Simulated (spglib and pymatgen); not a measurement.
K3Gd(PO4)2: monoclinic, a = 7.3815 Å, b = 5.6253 Å, c = 9.4333 Å, α = 90.00°, β = 90.83°, γ = 90.00°.

**Question.** Compute d for (1 -1 0) and (-2 3 2) and their interplanar angle.

**Answer.** d(1 -1 0) = 4.474 Å, d(-2 3 2) = 1.579 Å, angle between normals 157.8°; both lie in the zone [-2 -2 1].

**Question.** Give the spacings of the planes (2 1 -2) and (-2 2 1) and the angle between them.

**Answer.** d(2 1 -2) = 2.596 Å, d(-2 2 1) = 2.181 Å, angle between normals 100.3°; both lie in the zone [526].

**Question.** Compute d for (-1 0 2) and (310) and their interplanar angle.

**Answer.** d(-1 0 2) = 4.000 Å, d(310) = 2.254 Å, angle between normals 119.0°; both lie in the zone [-2 6 -1].

The structure is the DFT-relaxed one (GGA, GGA+U or r2SCAN) of Materials Project entry mp-978099. Worked out with spglib and pymatgen to 0.01 Å.
